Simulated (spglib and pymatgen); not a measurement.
Pr$_{3}$Pt$_{4}$ structure problem

A powder of Pr3Pt4 is trigonal.

Simulated powder pattern, Fe Kα, λ = 1.93735 Å (kinematic, ideal powder, no thermal factors, no anomalous dispersion; the 18 strongest lines at most, above 1 %, up to 2θ = 90°):

```
2θ (°)  I/Imax (%)
------  ----------
39.33           33
42.78          7.4
43.47           15
43.65          100
46.02           23
46.66           77
52.61           26
54.83          8.7
57.56          8.4
58.11          8.7
60.89          9.9
62.78           13
65.81           14
81.86           15
82.34           11
84.14           10
84.23          7.7
88.42          8.5
```

### Question
What lattice and cell parameters give these lines?

### Answer
Centring R, a = b = 13.786 Å, c = 5.821 Å, α = β = 90.00°, γ = 120.00°. Lines: 39.33° (4 -3 -1 1)+(1 3 -4 1), 42.78° (4 0 -4 1), 43.47° (2 0 -2 2), 43.65° (1 4 -5 0)+(4 1 -5 0), 46.02° (3 2 -5 1)+(5 -2 -3 1), 46.66° (3 -2 -1 2)+(1 2 -3 2), 52.61° (3 1 -4 2)+(4 -1 -3 2), 54.83° (2 4 -6 1)+(6 -4 -2 1), 57.56° (5 1 -6 1)+(6 -1 -5 1), 58.11° (5 -3 -2 2)+(2 3 -5 2), 60.89° (5 2 -7 0)+(2 5 -7 0), 62.78° (7 -3 -4 1)+(4 3 -7 1), 65.81° (4 2 -6 2)+(6 -2 -4 2), 81.86° (9 -4 -5 1)+(5 4 -9 1), 82.34° (0 7 -7 2)+(8 -3 -5 2), 84.14° (0 8 -8 1), 84.23° (1 0 -1 4), 88.42° (6 0 -6 3)+(0 6 -6 3). The structure behind the pattern has space group R-3, hexagonal axes (No. 148); the lines alone need not fix it.

Structure: Materials Project mp-570734, relaxed with DFT. By spglib and pymatgen, symprec 0.01 Å.
